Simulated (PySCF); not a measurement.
Gas-phase reaction: 4 AlClF + O3 = 3 AlOCl + ClF + AlF3

Computed with PySCF (xtb for GFN2) and rigid-rotor harmonic-oscillator thermochemistry at 1 bar. Table values come from the NASA 1993 polynomials. After a fit of one offset per element over all species, the range-separated, M06-2X, PBE0/def2-QZVP and CCSD(T)/def2-TZVPP enthalpies, where run, lie to one side of the table for AlClF (+54 kJ/mol), O3 (+19 kJ/mol), AlOCl (+112 kJ/mol): a fault of the table's entry, another state or a shared error of the levels is possible; this was not checked at source. S°(298 K) at PBE0/def2-TZVP differs from the NASA 1993 table for AlOCl (+8 J/mol/K); whether the harmonic model or the table's entry is off was not settled. † marks an energy on the PBE0/def2-TZVP geometry and frequencies; other levels use their own. 6-31G* has spherical d functions here. Open shells (unrestricted): AlClF (multiplicity 2); the rest are closed-shell singlets. GFN2 has no spin-polarisation term. For this reaction the table lies outside the span of B3LYP, CCSD(T), M06-2X, MP2, PBE0, r2SCAN, ωB97M-V, ωB97X-V in their largest bases here; which side is off was not settled. The harmonic model lacks anharmonicity and excited electronic states, which grow with temperature; levels with a mode under 35 cm⁻¹ are left out. Strong static correlation: O3. The table's entry may be an old estimate for AlClF, AlOCl, ClF, AlF3 (not checked at source).

log10 K (1 bar standard state):

```tsv
T (K)	table	GFN2-xTB	HF/6-31G*	PBE/def2-SVP	ωB97M-V/def2-TZVP†
500	44.3	70.3	11.6	21.2	37.3
800	25.3	41.7	5.4	11.5	21.5
1000	19.1	32.2	3.4	8.3	16.3
1600	9.8	18.0	0.5	3.6	8.6
1800	8.1	15.5	0.0	2.8	7.2
```
Ten kJ in ΔG° is worth 1.04 decades in K at 500 K and 0.29 at 1800 K.
